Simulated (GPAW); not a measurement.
# Magnetic state of 1 ML Fe on Ag(111), fcc site, 3 substrate layers from several starts, part 2 of 2

Aim: find out whether 1 ML Fe on Ag(111), fcc site, 3 substrate layers carries moments, and which collinear order costs least.

GPAW 26.7.0; PBE; plane waves with GPAW's PAW setups, scalar-relativistic.

So far. Step 2 (Order 1, typed as ferro +): After 21 cycles the largest moment stands at 2.98 μB.

**3. Start 2: antiferro q=(0,1/2,0) +-**

An opposed order shows whether the pairs that it reverses prefer unlike signs.

The cell is doubled to 8 atoms to hold this order. Its mesh is chosen so that both cells sample the same points.

File order2.py:

```python
import json
import numpy as np
from ase import Atoms
from ase.parallel import paropen, parprint
from gpaw import GPAW

atoms = Atoms(['Ag', 'Ag', 'Ag', 'Ag', 'Ag', 'Ag', 'Fe', 'Fe'],
    cell=[[2.888885, 0.0, 0.0],
         [-2.888884, 5.003696, 0.0],
         [0.0, 0.0, 20.846408]],
    scaled_positions=[[0.0, 0.0, 0.335789],
         [0.0, 0.5, 0.335789],
         [0.666667, 0.1666665, 0.448939],
         [0.666667, 0.6666665, 0.448939],
         [0.333333, 0.3333335, 0.562089],
         [0.333333, 0.8333335, 0.562089],
         [0.0, 0.0, 0.664211],
         [0.0, 0.5, 0.664211]],
    pbc=True,
    magmoms=[0.0, 0.0, 0.0, 0.0, 0.0, 0.0, 2.8, -2.8])
atoms.calc = GPAW(mode={'name': 'pw', 'ecut': 500},
    xc='PBE',
    kpts={'size': (14, 7, 1), 'gamma': True},
    occupations={'name': 'fermi-dirac', 'width': 0.05},
    convergence={'density': 1e-05, 'energy': 1e-05},
    maxiter=250,
    symmetry={'tolerance': 1e-4},
    txt='order2.txt')
e = atoms.get_potential_energy(force_consistent=True)
res = {'free_energy': e, 'energy_sigma0': atoms.get_potential_energy(), 'fermi_energy': atoms.calc.get_fermi_level()}
res['moments'] = atoms.get_magnetic_moments().tolist()
res['total'] = atoms.get_magnetic_moment()
parprint('site moments (muB):', np.round(res['moments'], 3))
parprint(f"total moment: {res['total']:.3f} muB")
parprint(f'free energy: {e:.6f} eV')
atoms.calc.write('order2.gpw')
with paropen('results.json', 'w') as f:
    json.dump(res, f)
```

The run is started by

```
$ OMP_NUM_THREADS=1 mpirun -n 4 gpaw python order2.py > order2.log
```

Numbers of over 12 decimals in the logs are rounded to 6 here.

The program printed:

```text
site moments (muB): [ 0.003 -0.003  0.004 -0.004 -0.006  0.006  2.915 -2.915]
total moment: -0.000 muB
free energy: -30.971652 eV

--- order2.txt ---
Input parameters:
  mode=PW(ecut=500),
  convergence={'density': 1e-05, 'energy': 1e-05},
  kpts=MonkhorstPack(size=(14, 7, 1), gamma=True),
  maxiter=250,
  occupations=Occupations(name='fermi-dirac', width=0.05),
  symmetry=Symmetry(tolerance=0.0001),
  xc=XC(name='PBE')

Diagonalizing LCAO Hamiltonian
Converting LCAO to pw mode

         Fe
          AFe

            Ag

             Ag
               Ag

         Ag
           Ag

Atoms  # Å, Bohr magnetons
|   | symbol |         x |        y |         z |    initial magnetic moments |
|---|--------|-----------|----------|-----------|-----------------------------|
| 0 |     Ag |  0.000000 | 0.000000 |  6.999994 | ( 0.0000,  0.0000,  0.0000) |
| 1 |     Ag | -1.444442 | 2.501848 |  6.999994 | ( 0.0000,  0.0000,  0.0000) |
| 2 |     Ag |  1.444444 | 0.833948 |  9.358766 | ( 0.0000,  0.0000,  0.0000) |
| 3 |     Ag |  0.000002 | 3.335796 |  9.358766 | ( 0.0000,  0.0000,  0.0000) |
| 4 |     Ag | -0.000001 | 1.667900 | 11.717537 | ( 0.0000,  0.0000,  0.0000) |
| 5 |     Ag | -1.444443 | 4.169748 | 11.717537 | ( 0.0000,  0.0000,  0.0000) |
| 6 |     Fe |  0.000000 | 0.000000 | 13.846414 | ( 0.0000,  0.0000,  2.8000) |
| 7 |     Fe | -1.444442 | 2.501848 | 13.846414 | ( 0.0000,  0.0000, -2.8000) |

Unit cell  # Å
| periodic |         x |        y |         z |   lengths |     angles |
|----------|-----------|----------|-----------|-----------|------------|
|      yes |  2.888885 | 0.000000 |  0.000000 |  2.888885 |  90.000000 |
|      yes | -2.888884 | 5.003696 |  0.000000 |  5.777770 |  90.000000 |
|      yes |  0.000000 | 0.000000 | 20.846408 | 20.846408 | 119.999989 |

Number of symmetries: 1

BZ-sampling:
  Number of BZ points: 98
  Number of IBZ points: 50

  Monkhorst-Pack size: [14, 7, 1]
  Monkhorst-Pack shift: [0.035714, 0.0, 0.0]

Plane wave coefficients: 7688
Cutoff: 500.0 eV

Spin-components: 2 (collinear spins)
Bands:           75
Projectors:      48
Spin-degeneracy: 1
Datatype:        complex128

Parallelization:
  kpt:    4
  domain: 1
  band:   1

Density:
  Valence electrons: 118.0
  Components: 2
  Grid points: [ 15  30 108]
  Charge: 0.0  # |e|

Potential:
  Grid points: [ 15  30 108]

[... setups left out ...]
Reference energy: -936825.867322  # eV

eigensolver:
  PPCG
  Converge bands: occupied
  niter=2

density mixing:
  MSR1-Mixer
  Pratt-step length: 0.05
  Maximum mixing coefficient: 0.75
  Old densities: 10
  SVD Regularization: 0.005
  Good broyden scale: 1.0
  Trust region scale: 1.0
  Backstep threshold: 4.0
  History deletion threshold: 6.0
  Fourier metric: weight=20.0, sigma=0.015

occupation numbers:
  Fermi-Dirac:
    width: 0.0500  # eV

poisson solver:
  ecut: 4000.0  # eV

xc functional:
  name: PBE with 2 nearest neighbor stencil

convergence criteria:
- Maximum integral of absolute [dens]ity change: 1e-05 electrons / valence electron
- Maximum [total energy] change in last 3 cyles: 1e-05 eV / valence electron
- Maximum integral of absolute [eigenst]ate change: 4e-08 eV^2 / valence electron
maximum number of iterations: 250

SCF iterations
|iter     |      energy | eigst |  dens |  magmom |
|---------|-------------|-------|-------|---------|
|iter:   1|       0s |  -39.461248 | -0.16 |       |  +0.0000|
|iter:   2|      22s |  -51.823927 | -0.79 | -0.85 |  +0.0000|
|iter:   3|      44s |  -32.415141 | -1.29 | -0.90 |  +0.0000|
|iter:   4|      66s |  -32.383689 | -2.01 | -1.23 |  +0.0000|
|iter:   5|      88s |  -31.336990 | -2.18 | -1.27 |  +0.0000|
|iter:   6|     110s |  -31.014074 | -2.20 | -1.46 |  +0.0000|
|iter:   7|     132s |  -31.022440 | -2.35 | -1.55 |  -0.0000|
|iter:   8|     153s |  -30.888873 | -2.84 | -1.58 |  +0.0000|
|iter:   9|     175s |  -30.878697 | -3.14 | -1.80 |  -0.0000|
|iter:  10|     197s |  -30.903447 | -3.44 | -1.95 |  +0.0000|
|iter:  11|     218s |  -30.929342 | -3.43 | -2.17 |  -0.0000|
|iter:  12|     240s |  -30.938392 | -3.91 | -2.30 |  +0.0000|
|iter:  13|     262s |  -30.942745 | -3.68 | -2.37 |  -0.0000|
|iter:  14|     284s |  -30.945465 | -3.81 | -2.75 |  +0.0000|
|iter:  15|     305s |  -30.941753 | -4.44 | -2.62 |  -0.0000|
|iter:  16|     327s |  -30.941981 | -5.31 | -3.34 |  +0.0000|
|iter:  17|     349s |  -30.942126c| -5.37 | -3.41 |  -0.0002|
|iter:  18|     370s |  -30.942513c| -5.45 | -3.46 |  +0.0016|
|iter:  19|     392s |  -30.942106c| -5.61 | -2.97 |  -0.0001|
|iter:  20|     414s |  -30.942173c| -6.13 | -3.65 |  +0.0001|
|iter:  21|     436s |  -30.942212c| -6.16 | -3.72 |  -0.0002|
|iter:  22|     459s |  -30.942247c| -6.19 | -3.64 |  +0.0002|
|iter:  23|     481s |  -30.942213c| -6.31 | -3.66 |  -0.0000|
|iter:  24|     503s |  -30.942214c| -7.07 | -4.23 |  +0.0000|
|iter:  25|     526s |  -30.942216c| -7.63c| -4.34 |  -0.0000|
|iter:  26|     548s |  -30.942205c| -7.06 | -4.53 |  +0.0000|
|iter:  27|     570s |  -30.942198c| -7.45c| -4.65 |  -0.0000|
|iter:  28|     593s |  -30.942192c| -7.67c| -4.68 |  +0.0000|
|iter:  29|     615s |  -30.942193c| -7.83c| -4.64 |  +0.0000|
|iter:  30|     626s |  -30.942192c| -8.09c| -5.03c|  -0.0000|

Converged in 30 steps
Energy contributions relative to reference atoms: (reference = -936825.867322)

Energy contributions:
  Kinetic:           8.067315
  Coulomb:         -13.012733
  Zero:              1.054682
  External:          0.000000
  Xc:              -27.021996
  Entropy:          -0.058920
  Spinorbit:         0.000000
  ----------------------------
  Free energy:     -30.971652
  Extrapolated:    -30.942192

dipole moment: (-16.041418, -27.712122, 0.002161)  # |e|*Ang

Total magnetic moment: (0.000000, 0.000000, -0.000008)

Local magnetic moments
|        x |        y |         z |
|----------|----------|-----------|
| 0.000000 | 0.000000 |  0.003248 |  # Ag   0
| 0.000000 | 0.000000 | -0.003248 |  # Ag   1
| 0.000000 | 0.000000 |  0.003814 |  # Ag   2
| 0.000000 | 0.000000 | -0.003814 |  # Ag   3
| 0.000000 | 0.000000 | -0.006392 |  # Ag   4
| 0.000000 | 0.000000 |  0.006392 |  # Ag   5
| 0.000000 | 0.000000 |  2.914966 |  # Fe   6
| 0.000000 | 0.000000 | -2.914975 |  # Fe   7

Fermi level: 1.153
Eigenvalues  # (at kpt = [0.000, 0.000, 0.000])
| band index |      eig [eV] | occ [0-1] |      eig [eV] | occ [0-1] |
|------------|---------------|-----------|---------------|-----------|
|          0 |       -54.573 |     1.000 |       -54.573 |     1.000 |
|        ... |               |           |               |           |
|         51 |        -1.664 |     1.000 |        -1.664 |     1.000 |
|         52 |        -1.556 |     1.000 |        -1.556 |     1.000 |
|         53 |        -1.414 |     1.000 |        -1.414 |     1.000 |
|         54 |        -1.044 |     1.000 |        -1.044 |     1.000 |
|         55 |        -0.842 |     1.000 |        -0.843 |     1.000 |
|         56 |         0.018 |     1.000 |         0.018 |     1.000 |
|         57 |         0.421 |     1.000 |         0.421 |     1.000 |
|         58 |         0.847 |     0.998 |         0.847 |     0.998 |
|         59 |         1.196 |     0.294 |         1.196 |     0.294 |
|         60 |         1.390 |     0.009 |         1.390 |     0.009 |
|         61 |         1.662 |     0.000 |         1.662 |     0.000 |
|         62 |         1.866 |     0.000 |         1.866 |     0.000 |
|         63 |         1.954 |     0.000 |         1.954 |     0.000 |
|         64 |         2.068 |     0.000 |         2.068 |     0.000 |
|         65 |         2.558 |     0.000 |         2.558 |     0.000 |
|         66 |         2.894 |     0.000 |         2.894 |     0.000 |
|        ... |               |           |               |           |
|         74 |         7.824 |     0.000 |         7.824 |     0.000 |

No gap
No difference between direct/indirect transitions
```

Wall time 11 min (4 MPI ranks of Arm Neoverse V2, shared host); peak memory 2.2 GiB; 44 min of CPU time.

Spin moment in the augmentation sphere by atom:

| atom | spin moment in the augmentation sphere (μB) |
| --- | --- |
| Ag1 | 0.00 |
| Ag2 | 0.00 |
| Ag3 | 0.00 |
| Ag4 | 0.00 |
| Ag5 | -0.01 |
| Ag6 | 0.01 |
| Fe7 | 2.91 |
| Fe8 | -2.91 |

This step gave:

```yaml
magnetization: 0 μB
final_state: antiferromagnetic
```

It lies 138 meV a seeded atom over the first start, and its largest moment is 2.91 μB against 2.98 μB.

**4. Start 3: no spin polarisation**

A run without seeds gives the energy of the state without moments.

File nospin.py:

```python
import json
import numpy as np
from ase import Atoms
from ase.parallel import paropen, parprint
from gpaw import GPAW

atoms = Atoms(['Ag', 'Ag', 'Ag', 'Fe'],
    cell=[[2.888885, 0.0, 0.0],
         [-1.444442, 2.501848, 0.0],
         [0.0, 0.0, 20.846408]],
    scaled_positions=[[0.0, 0.0, 0.335789],
         [0.666667, 0.333333, 0.448939],
         [0.333333, 0.666667, 0.562089],
         [0.0, 0.0, 0.664211]],
    pbc=True)
atoms.calc = GPAW(mode={'name': 'pw', 'ecut': 500},
    xc='PBE',
    kpts={'size': (14, 14, 1), 'gamma': True},
    occupations={'name': 'fermi-dirac', 'width': 0.05},
    convergence={'density': 1e-05, 'energy': 1e-05},
    maxiter=250,
    symmetry={'tolerance': 1e-4},
    txt='nospin.txt')
e = atoms.get_potential_energy(force_consistent=True)
res = {'free_energy': e, 'energy_sigma0': atoms.get_potential_energy(), 'fermi_energy': atoms.calc.get_fermi_level()}
parprint(f'free energy: {e:.6f} eV')
atoms.calc.write('nospin.gpw')
with paropen('results.json', 'w') as f:
    json.dump(res, f)
```

The run is started by

```
$ OMP_NUM_THREADS=1 mpirun -n 4 gpaw python nospin.py > nospin.log
```

The program printed:

```text
free energy: -14.508739 eV

--- nospin.txt ---
Input parameters:
  mode=PW(ecut=500),
  convergence={'density': 1e-05, 'energy': 1e-05},
  kpts=MonkhorstPack(size=(14, 14, 1), gamma=True),
  maxiter=250,
  occupations=Occupations(name='fermi-dirac', width=0.05),
  symmetry=Symmetry(tolerance=0.0001),
  xc=XC(name='PBE')

Diagonalizing LCAO Hamiltonian
Converting LCAO to pw mode

       Fe

        Ag

           Ag

[...]
|          0 |       -54.688 |     2.000 |
|        ... |               |           |
|         23 |        -2.675 |     2.000 |
|         24 |        -2.597 |     2.000 |
|         25 |        -2.277 |     2.000 |
|         26 |        -2.277 |     2.000 |
[...]
|         36 |         6.969 |     0.000 |
|         37 |         7.324 |     0.000 |
|         38 |         9.633 |     0.000 |
|         39 |        10.302 |     0.000 |

No gap
No difference between direct/indirect transitions

[key lines of the parts left out:]
Free energy:     -14.508739
Converged in 18 steps
dipole moment: (-8.014505, -13.851030, -0.047707)  # |e|*Ang
Fermi level: 0.888
```

Elapsed: 23 s, on 4 MPI ranks; peak memory 0.85 GiB; 91 s of CPU time.

Numbers from this step:

```yaml
final_state: non-magnetic (no spin polarisation)
```

It lies 1115 meV a seeded atom over the first start.

**5. The states side by side**

These are free energies at a smearing of 0.05 eV, so its entropy term is in the differences. They are divided by the number of seeded atoms, so that cells of unlike size compare. Wavevectors q in the names are fractions of the reciprocal vectors of the first run's cell.

Orders:

| start | final state | typed order kept | energy over the lowest (meV a seeded atom) | largest site moment (μB) | net moment (μB a primitive cell) | mesh matched | CPU time (s) |
| --- | --- | --- | --- | --- | --- | --- | --- |
| ferro + | ferromagnetic | yes | 0 | 2.984 | 3.071 | yes | 200.4 |
| antiferro q=(0,1/2,0) +- | antiferromagnetic | yes | 138.1 | 2.915 | 0 | yes | 2631 |
| no spin polarisation | non-magnetic | - | 1115 | 0 | 0 | yes | 91.44 |

**6. Outcome**

```
lowest state found                 : ferromagnetic (typed ferro +)
largest site moment                : 2.98 μB
next state                         : antiferromagnetic, 138 meV a seeded atom higher
energy gained by spin polarisation : 1115 meV a seeded atom
```

The lowest state found is ferromagnetic, reached from the start ferro +, with moments up to 2.98 μB. The next state costs 138 meV a seeded atom. This is the lowest of 3 finished starts, no proof of the ground state.

[Logs and program files are shortened in this print: banners, set-up blocks, solver, clock and traceback lines can be left out without a mark of their own.]

[Logs are printed without paths, hosts, clocks, repeated set-up lines and the standing remarks that a program may print on its own settings, such as how far it seeks lower states.]

[Hosts, paths, dates, database ids (printed as entryN), source tags and the programs' standing remarks are cut or masked in the printed files.]

[Where a cell is said to come from a database of computed structures, the database is the Materials Project.]
